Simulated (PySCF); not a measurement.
Cl₂GeH, SMILES [GeH]([Cl])[Cl] (connectivity only; charge and spin as stated), charge +1, multiplicity 1. Heavy atoms are numbered as in [Cl:1][GeH:2][Cl:3]. Hydrogens are named by the atom that carries them.

Coordinates come from a r2SCAN-D4/def2-TZVP optimisation. The spin state was assumed, not searched. The isomer is the one that the SMILES or the coordinates give; other isomers of the formula were not compared.

All values below come from M06-2X/def2-TZVPD (PySCF).

Mulliken values depend strongly on the basis, most of all with diffuse functions as here. ESP charges are fitted to the potential on shells at 1.4 to 2.0 van der Waals radii. Atomic charges (e), one atom of each kind:

| atom | Mulliken | ESP fit | IAO | meta-Löwdin |
|---|---|---|---|---|
| Cl1 | -0.09 | 0.14 | -0.08 | ___ |
| Ge2 (GeH) | 0.94 | 0.55 | 1.16 | ___ |
| H on Ge2 | 0.24 | 0.17 | 0.01 | ___ |

### Question
Complete the blanks. (An estimate is asked for; the answer gives what the named calculation found.)

### Answer

- Cl1, meta-Löwdin: -0.06
- Ge2 (GeH), meta-Löwdin: 1.09
- H on Ge2, meta-Löwdin: 0.04
